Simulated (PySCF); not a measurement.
Gas-phase reaction: Zn + CH₃ = ZnCH₃

Energies from PySCF, thermal terms from the rigid-rotor harmonic-oscillator model, ideal gas at 1 bar. † marks an energy on the PBE0/def2-TZVP geometry and frequencies; other levels use their own. CCSD(T) freezes the core. 6-31G* has spherical d functions here. Open shells (unrestricted): CH₃ (multiplicity 2), ZnCH₃ (multiplicity 2); the rest are closed-shell singlets. B3LYP is the form with VWN-RPA correlation. Zn: all electrons, no relativistic terms. ZnCH₃: computed as isolated molecules; such fragments, hydroxides, amides, oligomers or adducts are transient or little studied in the gas. CCSD(T) isn't extrapolated to the basis-set limit; its ΔH°(298 K) is -57.1 kJ in def2-SVP and -65.4 kJ in def2-TZVPP. The harmonic model lacks anharmonicity and excited electronic states, which grow with temperature; levels with a mode under 35 cm⁻¹ are left out.

ΔH° and ΔS° at 298 K: B3LYP/6-31G* -112 kJ, -103 J/K; CCSD(T)/def2-SVP† -57 kJ, -101 J/K; CCSD(T)/def2-TZVPP† -65 kJ, -101 J/K.

Q: With the heat capacities included, give log10 K (1 bar) at 500, 1200, 1400, 1800, 2500 K from B3LYP/6-31G*, CCSD(T)/def2-SVP†, CCSD(T)/def2-TZVPP†.

A: 
```
T (K)  B3LYP/6-31G*  CCSD(T)/def2-SVP†  CCSD(T)/def2-TZVPP†
-----  ------------  -----------------  -------------------
500             6.2                0.6                  1.5
1200           -0.7               -2.9                 -2.6
1400           -1.4               -3.3                 -3.0
1800           -2.3               -3.8                 -3.5
2500           -3.2               -4.2                 -4.0
```
